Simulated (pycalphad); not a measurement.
Source of the numbers: pycalphad with the COST 507 light-alloy database (1999); pressure 1 atm. These are 1990s assessments: newer ones move some temperatures and phases. Kinetics are ignored, which matters at the lower temperatures.

**Question.** How does the equilibrium phase assembly of Ti-2.3Al (at.%) change on cooling from 2100 K to 500 K?

**Answer.** 
| T (K) | phases above | phases below |
|---|---|---|
| 1949.1 | LIQUID | BCC_A2 + LIQUID |
| 1947.9 | BCC_A2 + LIQUID | BCC_A2 |
| 1190.0 | BCC_A2 | BCC_A2 + HCP_A3 |
| 1178.5 | BCC_A2 + HCP_A3 | HCP_A3 |
Changes were sought between steps of 40 K, so a narrower field can be missed.

BCC_A2 is bcc; HCP_A3 is hcp.
